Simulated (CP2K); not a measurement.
Consider nitrosoacetonitrile at its PBE geometry (Å).

```xyz
7

N     2.3885   -0.4258   -0.2633
C     1.2972   -0.0682   -0.0637
C    -0.0738    0.3356    0.1760
N    -1.0537   -0.4452   -0.7849
O    -1.9565   -0.9583   -0.1764
H    -0.3856    0.1708    1.2162
H    -0.2160    1.3911   -0.1038
```

Method: CP2K XAS_TDP, all-electron GAPW, PBEh(45%), aug-cc-pVDZ, TDA, GW2X-corrected core level, no relativity.

Q: Predict the bright core excitations at the O K edge.

Leading lines: O5 531.38 eV. The leading line of an atom is its first one with 35 % of the strongest within 2.5 eV of its lowest line over the strength cut. Core ionisation energies at this level: O5 541.57 eV.

The first six lines of each atom with a strength over 0.0015:

```csv
atom,energy (eV),states,"strength, one atom",above the computed threshold
O5 (bonded to N),531.38,1,0.0551,
,539.09,1,0.0062,
,539.68,1,0.0025,
,540.30,1,0.0028,
,540.87,1,0.0015,
,542.18,1,0.0032,yes
```

Lines are vertical, at one geometry, with no vibrational structure. GW2X ionisation energies and lines can be off by 1 to 2 eV either way, and a good line position may hide errors that cancel. These values hold no scalar relativity, about 0.4 eV for O 1s. Rydberg lines, and the discretised continuum above threshold, depend on the basis and the box.

Cost of the run (CP2K, core-level spectrum, PBEh(45%), all-electron, C2H2N2O, 7 atoms, basis aug-cc-pVDZ): 15 s of wall time on 2 threads of Arm Neoverse V1, shared host.

[Banner, clock and machine lines of the logs are left out without a mark of their own.]

[Logs are printed without paths, hosts, clocks, repeated set-up lines and the standing remarks that a program may print on its own settings, such as how far it seeks lower states.]

[Hosts, paths, dates, database ids (printed as entryN), source tags and the programs' standing remarks are cut or masked in the printed files.]
